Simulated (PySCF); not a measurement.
Gas-phase reaction: AlH + F₂ + O = AlF₂OH

Energies from PySCF (xtb for GFN2), thermal terms from the rigid-rotor harmonic-oscillator model, ideal gas at 1 bar. † marks an energy on the PBE0/def2-TZVP geometry and frequencies; other levels use their own. 6-31G* has spherical d functions here. Open shells (unrestricted): O (multiplicity 3, electronic degeneracy 9); the rest are closed-shell singlets. GFN2 has no spin-polarisation term. Spin-orbit splitting is ignored; it lowers the true energy and changes the entropy of O. B3LYP is the form with VWN-RPA correlation. AlF₂OH: computed as isolated molecules; such fragments, hydroxides, amides, oligomers or adducts are transient or little studied in the gas. The harmonic model lacks anharmonicity and excited electronic states, which grow with temperature; levels with a mode under 35 cm⁻¹ are left out.

```json
[
 {"level": "B3LYP/def2-TZVP†", "ΔE electronic, kJ": "-1609", "ΔH°(298 K), kJ": "-1584", "ΔS°(298 K), J/K": "-252", "ΔG°(1200 K), kJ": "-1282"},
 {"level": "BLYP/def2-TZVP†", "ΔE electronic, kJ": "-1584", "ΔH°(298 K), kJ": "-1559", "ΔS°(298 K), J/K": "-252", "ΔG°(1200 K), kJ": "-1256"},
 {"level": "GFN2-xTB", "ΔE electronic, kJ": "-1980", "ΔH°(298 K), kJ": "-1955", "ΔS°(298 K), J/K": "-245", "ΔG°(1200 K), kJ": "-1662"},
 {"level": "HF/6-31G*", "ΔE electronic, kJ": "-1401", "ΔH°(298 K), kJ": "-1375", "ΔS°(298 K), J/K": "-254", "ΔG°(1200 K), kJ": "-1070"},
 {"level": "PBE/def2-TZVP†", "ΔE electronic, kJ": "-1608", "ΔH°(298 K), kJ": "-1582", "ΔS°(298 K), J/K": "-252", "ΔG°(1200 K), kJ": "-1280"},
 {"level": "PBE0/def2-SVP†", "ΔE electronic, kJ": "-1587", "ΔH°(298 K), kJ": "-1562", "ΔS°(298 K), J/K": "-252", "ΔG°(1200 K), kJ": "-1259"},
 {"level": "ωB97X-V/def2-TZVP†", "ΔE electronic, kJ": "-1634", "ΔH°(298 K), kJ": "-1608", "ΔS°(298 K), J/K": "-252", "ΔG°(1200 K), kJ": "-1306"}
]
```
ΔH° is lowest at GFN2-xTB and highest at HF/6-31G*. No reference value is set beside these.
